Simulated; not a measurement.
# Li3VSiO5: paramagnetic NMR shifts

Aim: the shifts that the unpaired electrons of V give to the NMR lines of 7Li, 29Si and 17O in Li3VSiO5 at 298 K.

Calculated with an electronic-structure code; DFT, PBEsol+U, plane-wave PAW, default files (PAW set soft_2), collinear spin, scalar-relativistic.

**1. Set-up**

The cell holds 20 atoms: 2 V, 2 Si, 10 O and 6 Li. Its edges and angles: a = 5.112 Å, b = 5.815 Å, c = 6.269 Å, α = 76.0°, β = 76.1°, γ = 73.7°.

The cell is a computed entry of the Materials Project; it need not be the form that is stable at ambient conditions. The atoms were relaxed beforehand at this level of theory at fixed cell, with all moments parallel.

**2. The ferromagnetic state**

With all V moments parallel, the spin density at each nucleus is that of the fully magnetised paramagnet. A Hubbard U holds the open shell closer to the ion than the plain functional does, which changes how much spin reaches the ligands.

File input.yaml:

```yaml
crystal:
  lattice:
    - [5.11237, 0.0, 0.0]
    - [1.635322, 5.580362, 0.0]
    - [1.508511, 1.13592, 5.9779]
  atoms:
    - { symbol: V, position: [0.0972999024, 0.6576877182, 0.7822830293], spin: 2.0 }
    - { symbol: V, position: [0.9027000976, 0.3423122818, 0.2177169707], spin: 2.0 }
    - { symbol: Si, position: [0.101248693, 0.1502233513, 0.7877806995] }
    - { symbol: Si, position: [0.898751307, 0.8497766487, 0.2122193005] }
    - { symbol: O, position: [0.3463833115, 0.8795818854, 0.7182526775] }
    - { symbol: O, position: [0.3511424212, 0.325381143, 0.7182468417] }
    - { symbol: O, position: [0.841443367, 0.9614339611, 0.9049047284] }
    - { symbol: O, position: [0.997566056, 0.24467234, 0.5234367574] }
    - { symbol: O, position: [0.8479501582, 0.4183347527, 0.8929741701] }
    - { symbol: O, position: [0.1520498418, 0.5816652473, 0.1070258299] }
    - { symbol: O, position: [0.002433944, 0.75532766, 0.4765632426] }
    - { symbol: O, position: [0.158556633, 0.0385660389, 0.0950952716] }
    - { symbol: O, position: [0.6488575788, 0.674618857, 0.2817531583] }
    - { symbol: O, position: [0.6536166885, 0.1204181146, 0.2817473225] }
    - { symbol: Li, position: [0.4789168481, 0.7608578487, 0.0123032468] }
    - { symbol: Li, position: [0.7021816618, 0.5492898645, 0.5967623606] }
    - { symbol: Li, position: [0.6769328302, 0.0522786106, 0.6082297555] }
    - { symbol: Li, position: [0.3230671698, 0.9477213894, 0.3917702445] }
    - { symbol: Li, position: [0.2978183382, 0.4507101355, 0.4032376394] }
    - { symbol: Li, position: [0.5210831519, 0.2391421513, 0.9876967532] }
magnetization:
  spin_polarized: true
kpoints:
  mp_grid: { grid: [4, 4, 4] }
scf:
  lower_state_search: "off"
  occupations: { method: fermi_dirac, width: 0.02 }
hamiltonian:
  xc: pbesol
  hubbard: [{ species: V, l: d, u_eff: 3.25 }]
output:
  efg:
    contact_densities: true
    quadrupole_moments_barn: { V: -0.052, O: -0.02558, Li: -0.0401 }
  forces: false
  write_density: true
  write_potential: true
  elf: true
  volumetric_format: npy
```

Launch:

```
dft run input.yaml --threads 4 --pin off --max-ram 16384MiB --backend cpu --events-out ev --progress --plain --runs-dir out
```

Numbers of over 12 decimals in the logs are rounded to 6 here.

What it wrote:

```text
[a pick of lines, long numbers rounded; other set-up, energy and force rows are left out]
Functional definition: PBEsol
Crystal: 20 atoms, lattice volume = 170.543 Å³
Basis set: ecut = 420 eV, 3339 PW (Γ)
Symmetry: 2 space group operations
Magnetic group: BNS 2.4 (UNI 4), of the structure as read, at distance tolerance 5.5e-5 Å
k-points: 36 of 64
Functional: x = pbesol(κ = 0.804, μ = 0.123457), c = pbesol(β = 0.046)
SCF iter   1: F=—  HF=-13862.567350 eV  |F-HF|=—  |Δ(HF+E_count)|=         —  Δρ=9.81e-2 (↑9.81e-2 ↓5.26e-2)  dr2=5.52e1  dr2_m=1.32e0  M=4.000 μB ∫|m|=6.339 μB  β_m=1.00  ethr=3.10e-3  ⟨swp⟩=6.0  Hψ=21070  notcnv=0  defer=235
preconditioner: auto → Kerker (q_TF=auto, 2.544 Å⁻¹)  [metal: Δε(μ)=0.007 eV  Ē_g=13.480 eV  σ=0.020 eV  W_gap=0.09  n_scr=44 (ndim 8)  ℏωp=26.1 eV  f_vac=0.000  D(μ)=8.05/eV (n_scr^D=72)]
SCF iter   2: F=—  HF=-13857.642084 eV  |F-HF|=—  |Δ(HF+E_count)|=    4.93e0  Δρ=3.27e-2 (↑3.27e-2 ↓2.80e-2)  dr2=7.21e0  dr2_m=3.06e-1  M=4.000 μB ∫|m|=5.169 μB  β_m=0.30  ethr=3.10e-3  ⟨swp⟩=3.0  Hψ=11331  notcnv=0  defer=1151
SCF iter   3: F=—  HF=-13857.325812 eV  |F-HF|=—  |Δ(HF+E_count)|=   3.16e-1  Δρ=2.82e-2 (↑2.82e-2 ↓1.99e-2)  dr2=3.68e0  dr2_m=3.10e-1  M=4.000 μB ∫|m|=5.060 μB  β_m=0.30  ethr=3.10e-3  ⟨swp⟩=2.0  Hψ=6866  notcnv=0  defer=1150
SCF iter   4: F=—  HF=-13857.160529 eV  |F-HF|=—  |Δ(HF+E_count)|=   1.65e-1  Δρ=1.71e-2 (↑1.71e-2 ↓1.37e-2)  dr2=5.20e-1  dr2_m=2.42e-1  M=4.000 μB ∫|m|=4.886 μB  β_m=0.30  ethr=3.10e-3  ⟨swp⟩=2.1  Hψ=8503  notcnv=0  defer=1150
SCF iter   5: F=—  HF=-13857.499817 eV  |F-HF|=—  |Δ(HF+E_count)|=   3.39e-1  Δρ=1.33e-2 (↑1.33e-2 ↓8.35e-3)  dr2=2.04e-1  dr2_m=1.58e-1  M=4.000 μB ∫|m|=4.761 μB  β_m=0.30  ethr=4.65e-4  ⟨swp⟩=2.5  Hψ=7337  notcnv=0  defer=1145
SCF iter   6: F=—  HF=-13857.706086 eV  |F-HF|=—  |Δ(HF+E_count)|=   2.06e-1  Δρ=8.51e-3 (↑8.51e-3 ↓7.20e-3)  dr2=6.61e-2  dr2_m=8.78e-2  M=4.000 μB ∫|m|=4.687 μB  β_m=0.30  ethr=1.82e-4  ⟨swp⟩=2.2  Hψ=7811  notcnv=0  defer=1145
SCF iter   7: F=—  HF=-13857.826487 eV  |F-HF|=—  |Δ(HF+E_count)|=   1.20e-1  Δρ=6.31e-3 (↑4.95e-3 ↓6.31e-3)  dr2=1.88e-2  dr2_m=4.78e-2  M=4.000 μB ∫|m|=4.645 μB  β_m=0.30  ethr=5.90e-5  ⟨swp⟩=3.0  Hψ=9776  notcnv=0  defer=1145
SCF iter   8: F=—  HF=-13857.897534 eV  |F-HF|=—  |Δ(HF+E_count)|=   7.10e-2  Δρ=5.24e-3 (↑3.75e-3 ↓5.24e-3)  dr2=1.35e-2  dr2_m=2.94e-2  M=4.000 μB ∫|m|=4.599 μB  β_m=0.30  ethr=1.68e-5  ⟨swp⟩=2.2  Hψ=8667  notcnv=0  defer=1145
SCF iter   9: F=—  HF=-13857.935143 eV  |F-HF|=—  |Δ(HF+E_count)|=   3.76e-2  Δρ=3.78e-3 (↑3.45e-3 ↓3.78e-3)  dr2=4.83e-3  dr2_m=1.96e-2  M=4.000 μB ∫|m|=4.554 μB  β_m=0.65  ethr=1.20e-5  ⟨swp⟩=2.1  Hψ=5161  notcnv=0  defer=1142
SCF iter  10: F=—  HF=-13857.989814 eV  |F-HF|=—  |Δ(HF+E_count)|=   5.47e-2  Δρ=1.23e-3 (↑1.05e-3 ↓1.23e-3)  dr2=3.73e-3  dr2_m=9.81e-4  M=4.000 μB ∫|m|=4.431 μB  β_m=0.68  ethr=4.31e-6  ⟨swp⟩=2.7  Hψ=9720  notcnv=0  defer=1142
[...]
SCF iter  21: F=—  HF=-13858.004913 eV  |F-HF|=—  |Δ(HF+E_count)|=   1.77e-4  Δρ=1.02e-4 (↑1.02e-4 ↓2.52e-5)  dr2=1.11e-5  dr2_m=4.07e-6  M=4.000 μB ∫|m|=4.406 μB  β_m=0.89  ethr=4.25e-8  ⟨swp⟩=2.0  Hψ=8756  notcnv=0  defer=1137
SCF iter  22: F=—  HF=-13858.005004 eV  |F-HF|=—  |Δ(HF+E_count)|=   9.11e-5  Δρ=1.03e-4 (↑1.03e-4 ↓1.99e-5)  dr2=1.34e-5  dr2_m=3.55e-6  M=4.000 μB ∫|m|=4.407 μB  β_m=0.93  ethr=9.88e-9  ⟨swp⟩=2.2  Hψ=8587  notcnv=0  defer=1137
SCF iter  23: F=—  HF=-13858.005024 eV  |F-HF|=—  |Δ(HF+E_count)|=   2.07e-5  Δρ=9.03e-5 (↑9.03e-5 ↓1.71e-5)  dr2=7.32e-6  dr2_m=3.17e-6  M=4.000 μB ∫|m|=4.407 μB  β_m=0.97  ethr=9.88e-9  ⟨swp⟩=2.0  Hψ=8638  notcnv=0  defer=1137
SCF iter  24: F=—  HF=-13858.005038 eV  |F-HF|=—  |Δ(HF+E_count)|=   1.35e-5  Δρ=2.90e-5 (↑2.90e-5 ↓1.05e-5)  dr2=2.37e-6  dr2_m=2.81e-7  M=4.000 μB ∫|m|=4.407 μB  β_m=0.98  ethr=6.53e-9  ⟨swp⟩=2.0  Hψ=8220  notcnv=0  defer=1137
SCF iter  25: F=—  HF=-13858.005040 eV  |F-HF|=—  |Δ(HF+E_count)|=   1.67e-6  Δρ=1.65e-5 (↑1.65e-5 ↓1.30e-5)  dr2=1.53e-6  dr2_m=1.88e-8  M=4.000 μB ∫|m|=4.407 μB  β_m=0.86  ethr=2.11e-9  ⟨swp⟩=2.0  Hψ=8553  notcnv=0  defer=1137
SCF iter  26: F=—  HF=-13858.005039 eV  |F-HF|=—  |Δ(HF+E_count)|=   3.77e-8  Δρ=5.65e-6 (↑5.65e-6 ↓4.53e-6)  dr2=6.08e-7  dr2_m=3.31e-9  M=4.000 μB ∫|m|=4.407 μB  β_m=0.93  ethr=1.37e-9  ⟨swp⟩=2.0  Hψ=8239  notcnv=0  defer=1137
SCF iter  27: F=—  HF=-13858.005039 eV  |F-HF|=—  |Δ(HF+E_count)|=   1.20e-7  Δρ=6.33e-6 (↑6.33e-6 ↓5.29e-6)  dr2=2.49e-7  dr2_m=1.93e-9  M=4.000 μB ∫|m|=4.407 μB  β_m=0.76  ethr=5.43e-10  ⟨swp⟩=2.0  Hψ=7479  notcnv=0  defer=1137
iter 28 met the thresholds in force, and the SCF goes on: an eigenvalue changes by 0.31 meV, over its tolerance of 0.07 meV (output.eigenvalues, Limitations)
SCF iter  28: F=-13858.005039 eV  HF=-13858.005039 eV  |F-HF|=5.78e-8  |Δ(HF+E_count)|=   3.08e-8  Δρ=2.87e-6 (↑2.87e-6 ↓1.92e-6)  dr2=7.13e-8  dr2_m=9.68e-10  M=4.000 μB ∫|m|=4.407 μB  β_m=0.83  ethr=8.93e-11  ⟨swp⟩=12.0  Hψ=30010  notcnv=0
SCF iter  29: F=-13858.005039 eV  HF=-13858.005039 eV  |F-HF|=1.67e-9  |Δ(HF+E_count)|=   1.45e-8  Δρ=6.08e-7 (↑6.08e-7 ↓4.78e-7)  dr2=2.71e-9  dr2_m=6.19e-11  M=4.000 μB ∫|m|=4.407 μB  ethr=6.37e-11  ⟨swp⟩=1.0  Hψ=13978  notcnv=0
SCF 1 converged in 29 iterations: F = -13858.005039 eV  dr2 = 2.71e-9
[...]
atom   2  V  V_zz =    -8.719839   η = 0.2220   by run symmetry: allowed   C_q = +10.9639 MHz
            electrostatic potential = -2688.985407 V   contact ρ = 65837.401010 e/Å³   contact ρ_s (e/Å³): all electrons -1.386025, valence +1.832073
  atom   3  Si V_zz =    +1.312106   η = 0.9999   by run symmetry: allowed
            electrostatic potential = -1357.775094 V   contact ρ = 12752.053184 e/Å³   contact ρ_s (e/Å³): all electrons +0.829957, valence +0.829068
  atom   4  Si V_zz =    +1.312106   η = 0.9999   by run symmetry: allowed
            electrostatic potential = -1357.775094 V   contact ρ = 12752.053184 e/Å³   contact ρ_s (e/Å³): all electrons +0.829957, valence +0.829068
  atom   5  O  V_zz =    +4.415192   η = 0.5967   by run symmetry: allowed   C_q = -2.7309 MHz
            electrostatic potential = -622.898908 V   contact ρ = 2142.165227 e/Å³   contact ρ_s (e/Å³): all electrons -0.025221, valence -0.059468
  atom   6  O  V_zz =    +5.393442   η = 0.6399   by run symmetry: allowed   C_q = -3.3360 MHz
            electrostatic potential = -623.070700 V   contact ρ = 2141.819872 e/Å³   contact ρ_s (e/Å³): all electrons -0.023495, valence -0.011520
  atom   7  O  V_zz =    +3.746495   η = 0.9084   by run symmetry: allowed   C_q = -2.3173 MHz
            electrostatic potential = -622.556838 V   contact ρ = 2142.454831 e/Å³   contact ρ_s (e/Å³): all electrons +0.015319, valence +0.012639
  atom   8  O  V_zz =    +7.290724   η = 0.4555   by run symmetry: allowed   C_q = -4.5095 MHz
            electrostatic potential = -623.010734 V   contact ρ = 2141.526357 e/Å³   contact ρ_s (e/Å³): all electrons -0.081840, valence -0.074165
  atom   9  O  V_zz =    +2.771054   η = 0.3978   by run symmetry: allowed   C_q = -1.7140 MHz
            electrostatic potential = -622.436935 V   contact ρ = 2142.533283 e/Å³   contact ρ_s (e/Å³): all electrons -0.054330, valence -0.103773
  atom  10  O  V_zz =    +2.771054   η = 0.3978   by run symmetry: allowed   C_q = -1.7140 MHz
            electrostatic potential = -622.436935 V   contact ρ = 2142.533283 e/Å³   contact ρ_s (e/Å³): all electrons -0.054330, valence -0.103773
  atom  11  O  V_zz =    +7.290724   η = 0.4555   by run symmetry: allowed   C_q = -4.5095 MHz
            electrostatic potential = -623.010734 V   contact ρ = 2141.526357 e/Å³   contact ρ_s (e/Å³): all electrons -0.081840, valence -0.074165
  atom  12  O  V_zz =    +3.746495   η = 0.9084   by run symmetry: allowed   C_q = -2.3173 MHz
            electrostatic potential = -622.556838 V   contact ρ = 2142.454831 e/Å³   contact ρ_s (e/Å³): all electrons +0.015319, valence +0.012639
  atom  13  O  V_zz =    +5.393442   η = 0.6399   by run symmetry: allowed   C_q = -3.3360 MHz
            electrostatic potential = -623.070700 V   contact ρ = 2141.819872 e/Å³   contact ρ_s (e/Å³): all electrons -0.023495, valence -0.011520
  atom  14  O  V_zz =    +4.415192   η = 0.5967   by run symmetry: allowed   C_q = -2.7309 MHz
            electrostatic potential = -622.898908 V   contact ρ = 2142.165227 e/Å³   contact ρ_s (e/Å³): all electrons -0.025221, valence -0.059468
  atom  15  Li V_zz =    -0.219122   η = 0.1741   by run symmetry: allowed   C_q = +0.2125 MHz
            electrostatic potential = -170.865932 V   contact ρ = 93.003899 e/Å³   contact ρ_s (e/Å³): all electrons -0.002769, valence -0.002764
  atom  16  Li V_zz =    -0.125731   η = 0.3385   by run symmetry: allowed   C_q = +0.1219 MHz
            electrostatic potential = -170.828383 V   contact ρ = 92.977550 e/Å³   contact ρ_s (e/Å³): all electrons +0.004069, valence +0.003962
  atom  17  Li V_zz =    +0.068169   η = 0.2634   by run symmetry: allowed   C_q = -0.0661 MHz
            electrostatic potential = -171.189429 V   contact ρ = 92.991055 e/Å³   contact ρ_s (e/Å³): all electrons -0.003002, valence -0.002965
  atom  18  Li V_zz =    +0.068169   η = 0.2634   by run symmetry: allowed   C_q = -0.0661 MHz
            electrostatic potential = -171.189429 V   contact ρ = 92.991055 e/Å³   contact ρ_s (e/Å³): all electrons -0.003002, valence -0.002965
  atom  19  Li V_zz =    -0.125731   η = 0.3385   by run symmetry: allowed   C_q = +0.1219 MHz
            electrostatic potential = -170.828383 V   contact ρ = 92.977550 e/Å³   contact ρ_s (e/Å³): all electrons +0.004069, valence +0.003962
  atom  20  Li V_zz =    -0.219122   η = 0.1741   by run symmetry: allowed   C_q = +0.2125 MHz
            electrostatic potential = -170.865932 V   contact ρ = 93.003899 e/Å³   contact ρ_s (e/Å³): all electrons -0.002769, valence -0.002764
--- Band table (eV; the first three rows and the last of 72) ---
  k-point 0 ↑: bands = ["-56.3741", "-56.3661", "-35.3253", "-35.3077", "-35.3007", "-35.2891", "-34.9754", "-34.9612", "-30.5396", "-30.4947", "-30.4704", "-30.4392", "-30.0470", "-30.0397", "-11.9697", "-10.6565", "-10.0618", "-9.8713", "-9.7269", "-9.7219", "-9.2866", "-9.2079", "-9.2028", "-9.0574", "-0.0829", "0.2708", "1.6671", "1.9871", "2.0566", "2.3171", "2.4403", "2.7181", "2.7488", "3.1704", "3.7337", "3.9 [...]
  k-point 1 ↑: bands = ["-56.3741", "-56.3661", "-35.3242", "-35.3105", "-35.2989", "-35.2891", "-34.9757", "-34.9610", "-30.5395", "-30.4948", "-30.4704", "-30.4393", "-30.0471", "-30.0396", "-11.9128", "-10.7729", "-10.0263", "-9.9135", "-9.7552", "-9.6414", "-9.2877", "-9.2526", "-9.1599", "-9.0491", "-0.1615", "0.4043", "1.6353", "1.9083", "2.0781", "2.2933", "2.5802", "2.6713", "3.0101", "3.1915", "3.5371", "4.0 [...]
  k-point 2 ↑: bands = ["-56.3741", "-56.3661", "-35.3226", "-35.3132", "-35.2977", "-35.2892", "-34.9759", "-34.9608", "-30.5395", "-30.4948", "-30.4703", "-30.4394", "-30.0472", "-30.0396", "-11.8456", "-10.8928", "-9.9800", "-9.9454", "-9.7725", "-9.6097", "-9.2993", "-9.2517", "-9.1143", "-9.0689", "-0.2265", "0.5123", "1.6782", "2.0236", "2.0802", "2.3184", "2.5056", "2.5138", "3.0589", "3.2655", "3.5330", "3.86 [...]
  k-point 35 ↓: bands = ["-54.5169", "-54.5084", "-35.3166", "-35.3144", "-35.2988", "-35.2915", "-34.9732", "-34.9644", "-29.0039", "-28.9605", "-28.9057", "-28.8665", "-27.6561", "-27.6471", "-11.6057", "-10.6626", "-10.2512", "-10.0070", "-9.8757", "-9.8150", "-9.2612", "-9.1665", "-9.1660", "-9.0114", "0.3264", "1.2461", "1.8039", "2.0393", "2.3403", "2.6267", "2.7992", "3.1388", "3.4614", "3.5092", "3.6878", "3. [...]
Occupation matrices written to <dir>
[key lines of the parts left out:]
SCF converged after 29 iterations
Magnetization: 4.0000 μB (58.0000 up, 54.0000 down)
Free energy (F): -13858.005039 eV
Fermi energy:    9.071373 eV
```

Wall time 33 s (4 threads of Intel Xeon 6975P-C (Granite Rapids), shared host); peak memory 1.4 GiB.

The cell holds 4.00 μB on 2 V, so S = 1.00. The contact field is B = (2μ₀/3) μB ρ_s, 7.769 T for 1 e/Å³, and A_iso = γB/(2πS) sums over all ions. The valence part leaves out the polarisation of the shells that the files keep in the core (H has none; for Li and Na most or all inner electrons count as valence):

```
 site  atom  atoms in cell                                                       links to V  field (T)  valence part (T)  A_iso (MHz)
Li(1)    15              2  5 V through links of 84 to 90° (4), 95° (2) and 165 to 167° (2)    -0.0215           -0.0215       -0.356
Li(2)    16              2                  4 V through links of 83 to 88° (6) and 166° (1)     0.0316            0.0308        0.523
Li(3)    17              2           4 V through links of 86 to 90° (4) and 165 to 166° (2)    -0.0233           -0.0230       -0.386
   Si     3              2                 4 V through links of 94 to 100° (6) and 177° (1)       6.45              6.44        -54.6
 O(1)     5              2                                          bonded to 1 V at 1.97 Å     -0.196            -0.462         1.13
 O(2)     6              2                                          bonded to 1 V at 2.07 Å     -0.183           -0.0895         1.05
 O(3)     7              2                                          bonded to 1 V at 2.07 Å      0.119            0.0982       -0.687
 O(4)     8              2                                          bonded to 1 V at 2.00 Å     -0.636            -0.576         3.67
 O(5)     9              2                                          bonded to 2 V at 2.04 Å     -0.422            -0.806         2.44
```

Spin density in the bc plane at fractional x = 0.323, with atoms of O and Li within 0.2 Å of it.

Ten even steps from '0' (-0.05 e/Å³) to '9' (0.11 e/Å³), each cell a mean:
```
3333333333333333
3333333344333333
3333333467533223
3333442369842023
3333330259962013
3333342246853212
3333333334543322
3333333333433333
3333333333333333
3333333333333333
3333333333333333
3333333333333333
3333333333333333
3333333333333333
3333333333333333
3333333333333333
3333333333333333
```
Columns run along b (5.8 Å), rows up along c (6.3 Å). Atoms in or near the plane, at fractional coordinates: O at (0.88, 0.72), O at (0.33, 0.72), Li at (0.95, 0.39), Li at (0.45, 0.40).

(Continued in part 2 of 2.)

[Logs are printed without paths, hosts, clocks, repeated set-up lines and the standing remarks that a program may print on its own settings, such as how far it seeks lower states.]

[Hosts, paths, dates, database ids (printed as entryN), source tags and the programs' standing remarks are cut or masked in the printed files.]
